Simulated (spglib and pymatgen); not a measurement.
```cif
data_Ce4Nb4O24Ti4
_chemical_formula_sum 'Ce4 Ti4 Nb4 O24'
_space_group_name_H-M_alt 'Pna21'
_space_group_IT_number 33
_space_group_name_Hall 'P 2c -2n'
_cell_length_a 11.18033
_cell_length_b 5.35732
_cell_length_c 7.55208
_cell_angle_alpha 90.000
_cell_angle_beta 90.000
_cell_angle_gamma 90.000
loop_
_atom_site_label
_atom_site_type_symbol
_atom_site_symmetry_multiplicity
_atom_site_Wyckoff_symbol
_atom_site_fract_x
_atom_site_fract_y
_atom_site_fract_z
_atom_site_occupancy
Ce1 Ce 4 a 0.45820 0.04740 0.24970 1
Ti1 Ti 4 a 0.14130 0.02810 0.49140 1
Nb1 Nb 4 a 0.14720 0.03360 0.00560 1
O1 O 4 a 0.21200 0.37460 0.93820 1
O2 O 4 a 0.20910 0.36680 0.56450 1
O3 O 4 a 0.35540 0.43830 0.24750 1
O4 O 4 a 0.11870 0.15990 0.25290 1
O5 O 4 a 0.02620 0.76170 0.46010 1
O6 O 4 a 0.02470 0.76520 0.04000 1
```

### Question
With the formal charges Ce +3, Ti +4, Nb +5, O -2, give the electrostatic site potentials and the Ewald energy per formula unit.

### Answer
Ewald energy -407.76 eV per CeTiNbO6 (-39343 kJ/mol). Potentials: Ce (4a) -30.49 V, Ti (4a) -44.79 V, Nb (4a) -50.67 V, O (4a at 0.212, 0.375, 0.938) 24.53 V, O (4a at 0.209, 0.367, 0.565) 24.48 V, O (4a at 0.355, 0.438, 0.248) 24.35 V, O (4a at 0.119, 0.160, 0.253) 24.41 V, O (4a at 0.026, 0.762, 0.460) 23.94 V, O (4a at 0.025, 0.765, 0.040) 24.04 V (zero of potential: the cell average). This is the point-charge term alone, without repulsion, polarisation or covalency.

Coordinates from mp-1227002 of the Materials Project (computed, not measured). Analysis: spglib and pymatgen, 0.01 Å.
